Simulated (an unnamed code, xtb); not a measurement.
One start relaxed at several levels (xtb for GFN2-xTB, else the unnamed code in def2-TZVP; the unnamed code runs restricted): Ga(Me)3(NH3) (intended: bonds 3 C–Ga, 9 C–H, 1 Ga–N, 3 H–N), torsions set: C2-Ga1-C6-H7 = 180 deg, C2-Ga1-C10-H11 = 120 deg.

```xyz
17

Ga    -0.0525    -0.0327     0.3821
C     -2.0630     0.3021     0.4932
H     -2.4477     0.8534    -0.3717
H     -2.3142     0.8951     1.3785
H     -2.6325    -0.6296     0.5640
C      1.2050     1.4898     0.8902
H      2.2573     1.2045     0.7952
H      1.0483     1.8364     1.9166
H      1.0582     2.3585     0.2413
C      0.6169    -1.9547     0.5266
H      1.1640    -2.2526    -0.3723
H     -0.1973    -2.6746     0.6517
H      1.3059    -2.0874     1.3666
N      0.2228     0.1541    -1.8526
H      1.1964    -0.0274    -2.0802
H     -0.0143     1.0855    -2.1816
H     -0.3533    -0.5204    -2.3472
```
Charge 0, spin multiplicity 1.

Bonds are judged by distance (1.2 times the sum of covalent radii, 1.32 for bridging hydrogen, 1.5 where pieces are held stiffly; atoms across a flat four-ring of two O, N, S or halogen bridges, and doubly bridged s-block atoms, are not joined).

| level | first stationary point | lowering from it (kcal/mol) | final structure | point group | C–Ga bonds (Å) | Ga–N bonds (Å) | C–H bonds (Å) | lowest mode (cm⁻¹) | rough cost (core-s, shared machine) |
|---|---|---|---|---|---|---|---|---|---|
| GFN2-xTB | minimum | 0.0 | same bonds | C3v | 2.038 | 2.246 | 1.094 to 1.095 | 55 | - |
| PBE | minimum | 0.0 | same bonds | C3v | 2.010 | 2.224 | 1.101 | 46 | 800 |
| PBE0 | minimum | 0.0 | same bonds | C3v | 1.998 | 2.192 | 1.094 | 47 | 2000 |
